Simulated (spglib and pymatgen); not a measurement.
Simulated powder pattern, Cu Kα, λ = 1.54184 Å (kinematic, ideal powder, no thermal factors, no anomalous dispersion; the 14 strongest lines at most, above 1 %, up to 2θ = 90°):

```json
[
 {"2θ (°)": "11.38", "I/Imax (%)": "100"},
 {"2θ (°)": "16.09", "I/Imax (%)": "57"},
 {"2θ (°)": "22.83", "I/Imax (%)": "31"},
 {"2θ (°)": "22.88", "I/Imax (%)": "21"},
 {"2θ (°)": "23.67", "I/Imax (%)": "11"},
 {"2θ (°)": "24.58", "I/Imax (%)": "31"},
 {"2θ (°)": "24.64", "I/Imax (%)": "23"},
 {"2θ (°)": "26.34", "I/Imax (%)": "11"},
 {"2θ (°)": "31.07", "I/Imax (%)": "8.6"},
 {"2θ (°)": "32.55", "I/Imax (%)": "14"},
 {"2θ (°)": "41.20", "I/Imax (%)": "7.0"},
 {"2θ (°)": "44.33", "I/Imax (%)": "9.8"},
 {"2θ (°)": "46.46", "I/Imax (%)": "8.5"},
 {"2θ (°)": "46.64", "I/Imax (%)": "11"}
]
```

**Question.** Pick the candidate that matches the pattern.
A) ZrH3NF4, P-1 (No. 2), a = 6.1467 Å, b = 8.1915 Å, c = 8.7000 Å, α = 106.97°, β = 104.00°, γ = 106.73°
B) GaH6N2F3, C2/m (No. 12), a = 10.0610 Å, b = 4.0287 Å, c = 7.1009 Å, α = γ = 90.00°, β = 133.15°
C) BeH4NF3, Pc (No. 7), a = 5.8305 Å, b = 4.4870 Å, c = 14.2266 Å, α = γ = 90.00°, β = 113.77°
D) BeH4NF3, P2₁2₁2₁ (No. 19), a = 4.3714 Å, b = 6.0178 Å, c = 13.9582 Å, α = β = γ = 90.00°

**Answer.** A, ZrH3NF4, P-1 (No. 2), a = 6.1467 Å, b = 8.1915 Å, c = 8.7000 Å, α = 106.97°, β = 104.00°, γ = 106.73°

Other candidates: BeH4NF3, DFT-relaxed, Materials Project mp-723049; BeH4NF3, DFT-relaxed, Materials Project mp-696961; GaH6N2F3, DFT-relaxed, Materials Project mp-1224894.

Coordinates from mp-24508 of the Materials Project (computed, not measured). Worked out with spglib and pymatgen to 0.01 Å.
